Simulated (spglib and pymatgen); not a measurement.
```cif
data_Ba4Br4Cl4
_chemical_formula_sum 'Ba4 Br4 Cl4'
_space_group_name_H-M_alt 'Pnma'
_space_group_IT_number 62
_space_group_name_Hall '-P 2ac 2n'
_cell_length_a 8.14813
_cell_length_b 5.06241
_cell_length_c 10.28633
_cell_angle_alpha 90.000
_cell_angle_beta 90.000
_cell_angle_gamma 90.000
loop_
_atom_site_label
_atom_site_type_symbol
_atom_site_symmetry_multiplicity
_atom_site_Wyckoff_symbol
_atom_site_fract_x
_atom_site_fract_y
_atom_site_fract_z
_atom_site_occupancy
Ba1 Ba 4 c 0.22826 0.25000 0.09326 1
Br1 Br 4 c 0.13848 0.25000 0.40801 1
Cl1 Cl 4 c 0.00309 0.75000 0.14754 1
```

Question: Compute the powder pattern for Co Kα radiation (λ = 1.79026 Å).

Answer: Simulated powder pattern, Co Kα, λ = 1.79026 Å (kinematic, ideal powder, no thermal factors, no anomalous dispersion; the 30 strongest lines at most, above 1 %, up to 2θ = 90°):

```tsv
2θ (°)	d (Å)	I/Imax (%)	hkl
20.05	5.143	31	(002)
22.73	4.542	65	(011)
23.75	4.349	30	(102)
25.38	4.074	34	(200)
26.08	3.967	37	(111)
27.34	3.788	24	(201)
31.49	3.299	36	(112)
32.56	3.194	15	(202)
32.76	3.174	46	(210)
34.33	3.033	70	(211)
36.76	2.839	100	(013)
39.90	2.623	27	(203)
40.74	2.572	30	(004)
41.42	2.531	57	(020)
43.76	2.402	34	(302)
45.16	2.331	54	(311)
45.20	2.329	65	(213)
49.21	2.150	13	(220)
53.23	1.998	13	(214)+(401)
58.87	1.822	17	(223)
59.50	1.804	20	(024)
61.83	1.742	25	(322)
70.03	1.560	20	(315)
70.37	1.554	11	(502)
71.40	1.534	16	(511)
72.49	1.514	14	(033)
78.18	1.420	11	(331)
78.21	1.419	13	(233)
83.79	1.340	12	(226)
85.07	1.324	14	(522)
```

Coordinates from mp-28049 of the Materials Project (computed, not measured). Analysis: spglib and pymatgen, 0.01 Å.
